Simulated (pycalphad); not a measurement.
CALPHAD calculation (pycalphad, COST 507 light-alloy database (1999)), 1 atm. These are 1990s assessments: newer ones move some temperatures and phases. Phase fractions are per mole of atoms. Kinetics are ignored, which matters at the lower temperatures.

### Question
Give the equilibrium state of Al-96.16Zr (wt.%) at 357 °C.

### Answer
```
T = 630.00 K, P = 101325 Pa, N = 1 mol of atoms
G = -38854 J/mol, H = -3482 J/mol, S = 56.15 J/(mol K)  (SER reference)
chemical potentials (J/mol): Al -115005, Zr -28568
phase             fraction      x(Al)      x(Zr)
HCP_A3              0.5676     0.0192     0.9808
ALZR3               0.4324     0.2500     0.7500
```

### Question
Give the equilibrium state of Al-96.16Zr (wt.%) at 1557 °C.

### Answer
```
T = 1830.00 K, P = 101325 Pa, N = 1 mol of atoms
G = -133445 J/mol, H = 41939 J/mol, S = 95.84 J/(mol K)  (SER reference)
chemical potentials (J/mol): Al -177576, Zr -127484
phase             fraction      x(Al)      x(Zr)
BCC_A2              0.8703     0.1072     0.8928
LIQUID              0.1297     0.1979     0.8021
```

Database names, with the compositions (at.%) that they take in these runs: ALZR3: Zr 75 Al 25. BCC_A2 is bcc; HCP_A3 is hcp.
